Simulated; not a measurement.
An input for the program (SiO2 (Quartz)):

```yaml
crystal:
  lattice:
    - [4.9158, 0.0, 0.0]
    - [-2.4579, 4.2572076799, 0.0]
    - [0.0, 0.0, 5.4091]
  atoms:
    - { symbol: Si, position: [0.5303, 0.0, 0.3333333333] }
    - { symbol: Si, position: [0.0, 0.5303, 0.6666666667] }
    - { symbol: Si, position: [0.4697, 0.4697, 0.0] }
    - { symbol: O, position: [0.1462, 0.4142, 0.881] }
    - { symbol: O, position: [0.5858, 0.732, 0.2143333333] }
    - { symbol: O, position: [0.268, 0.8538, 0.5476666667] }
    - { symbol: O, position: [0.4142, 0.1462, 0.119] }
    - { symbol: O, position: [0.732, 0.5858, 0.7856666667] }
    - { symbol: O, position: [0.8538, 0.268, 0.4523333333] }
kpoints:
  mp_grid: { grid: [6, 6, 2] }
hamiltonian:
  xc: pbe
  pseudopotentials: { kind: paw, paw: { folder: soft_1 } }
scf:
  occupations: { method: fixed }
gw:
  n_empty_bands: 472
  ecut_chi: 50
  qp_bands: [v3, c3]
  qp_kpoints: band_edges
  screening: { model: contour_deformation }
```

```sh
dft run input.yaml --threads 4 --pin off --max-ram 138240MiB --backend cuda --events-out ev --progress --plain --runs-dir out --devices 1 --max-vram 26GiB
```

Q: Estimate wall time and host memory on 1 × NVIDIA H100 80GB HBM3 (shared by 3 runs) with 4 threads of AMD EPYC 7R13 (Zen 3), shared host.

It took 20 s; on shared hardware allow 9.8 s to 39 s. Peak host memory was 1.5 GiB. The sizes that set the cost: 2209 plane waves a state, 14 irreducible k points, 496 bands summed, 85 plane waves in the screening and 8 SCF cycles.

The screening grows as filled bands × empty bands × pairs of k points, times the square of the screening basis for the matrix.

[Paths, hosts, dates, memory and timing lines, banners, echoed tables and standing remarks are left out of the program output.]

[Logs are printed without paths, hosts, clocks, repeated set-up lines and the standing remarks that a program may print on its own settings, such as how far it seeks lower states.]

[Runs of the session that timed out or met a known fault of the program may be left out.]

[Cells called generated may have been cut or substituted from an entry of the Crystallography Open Database or the Materials Project.]

[Hosts, paths, dates, database ids (printed as entryN), source tags and the programs' standing remarks are cut or masked in the printed files.]
